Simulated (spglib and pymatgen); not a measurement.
Space group Pm-3n (No. 223); a = 4.945 Å, b = 4.945 Å, c = 4.945 Å, α = 90.00°, β = 90.00°, γ = 90.00°

```
atom  site  symmetry       x       y       z
----  ----  --------  ------  ------  ------
Ga      2a      m-3.  0.0000  0.0000  0.0000
Mo      6c     -4m.2  0.0000  0.5000  0.2500
```

All Mo atoms are moved by 0.15 Å along [111], the rest is kept.

Task: What space group results, and how do the sites split?

Result: Trigonal, point group 3m (order 6, from 48), Pearson symbol hR8. Sites in one of the equivalent settings:

Space group R3c, hexagonal axes (No. 161); a = 6.994 Å, b = 6.994 Å, c = 8.565 Å, α = 90.00°, β = 90.00°, γ = 120.00°

```json
[
 {"atom": "Ga", "site": "6a", "symmetry": "3.", "x": "0.0000", "y": "0.0000", "z": "0.0000"},
 {"atom": "Mo", "site": "18b", "symmetry": "1", "x": "0.2500", "y": "0.2500", "z": "0.2675"}
]
```

The structure is the DFT-relaxed one (GGA, GGA+U or r2SCAN) of Materials Project entry mp-2377. Analysis: spglib and pymatgen, 0.01 Å.
